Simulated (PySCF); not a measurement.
Constitutional and geometric isomers with formula C2H6N2O. Gas-phase values, no solvent. One relaxed conformer stands for each flexible species; it need not be the lowest. Strings in code marks are SMILES.

Level of theory: PySCF with PBE-D3(BJ)/def2-TZVP // r2SCAN-D4/def2-TZVP. Delta-SCF ions had no search for a lower state. Excitations are Tamm–Dancoff values on a coarser integration grid. The basis has no diffuse functions, so Rydberg states are missing or too high.

| species | vertical ionisation energy (Delta-SCF) (eV) | T1 excitation (TDA) (eV) |
|---|---|---|
| `NC/N=C\O` | 9.19 | 4.78 |
| `C(=N\[H])/NCO` | 9.15 | [?] |
| `N/C=N/CO` (C–N–C–O torsion 116°, N–C–O–H torsion 46°) | 8.86 | 4.58 |
| `O/C(=N\[H])NC` (C–N–C–O torsion -171°, N–C–O–H torsion -2°) | 8.74 | [?] |

### Question
What belongs in the gaps?

### Answer

- `C(=N\[H])/NCO`, T1 excitation (TDA) (eV): 4.61
- `O/C(=N\[H])NC` (C–N–C–O torsion -171°, N–C–O–H torsion -2°), T1 excitation (TDA) (eV): 5.17
